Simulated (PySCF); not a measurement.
Gas-phase reaction: 2 Sb(CH3)3 + 2 Sb = 4 SbH3 + C6H6

Computed with PySCF (xtb for GFN2) and rigid-rotor harmonic-oscillator thermochemistry at 1 bar. † marks an energy on the PBE0/def2-TZVP geometry and frequencies; other levels use their own. MP2 freezes the core. Open shells (unrestricted): Sb (multiplicity 4); the rest are closed-shell singlets. GFN2 has no spin-polarisation term. B3LYP is the form with VWN-RPA correlation. Sb: scalar-relativistic def2 core potential, no spin-orbit coupling. MP2 isn't extrapolated to the basis-set limit; its ΔH°(298 K) is 89.0 kJ in def2-SVP and 122.8 kJ in def2-TZVPP. The harmonic model lacks anharmonicity and excited electronic states, which grow with temperature; levels with a mode under 35 cm⁻¹ are left out. Soft modes under 120 cm⁻¹ make the harmonic entropy rough for Sb(CH3)3.

ΔH° and ΔS° at 298 K: B3LYP/def2-TZVP† -41 kJ, 123 J/K; GFN2-xTB -122 kJ, 113 J/K; MP2/def2-TZVPP† 123 kJ, 123 J/K; PBE0/def2-TZVP 22 kJ, 123 J/K; ωB97M-V/def2-TZVP† 23 kJ, 123 J/K.

Question: With the heat capacities included, give log10 K (1 bar) at 1400, 1600, 1800, 2000, 2500 K from B3LYP/def2-TZVP†, GFN2-xTB, MP2/def2-TZVPP†, PBE0/def2-TZVP, ωB97M-V/def2-TZVP†.

Answer: 
```
T (K)  B3LYP/def2-TZVP†  GFN2-xTB  MP2/def2-TZVPP†  PBE0/def2-TZVP  ωB97M-V/def2-TZVP†
-----  ----------------  --------  ---------------  --------------  ------------------
1400                7.2      10.1              1.1             4.9                 4.8
1600                7.0       9.6              1.6             4.9                 4.9
1800                6.7       9.1              2.0             4.9                 4.9
2000                6.6       8.7              2.3             4.9                 4.9
2500                6.2       8.0              2.8             4.9                 4.8
```
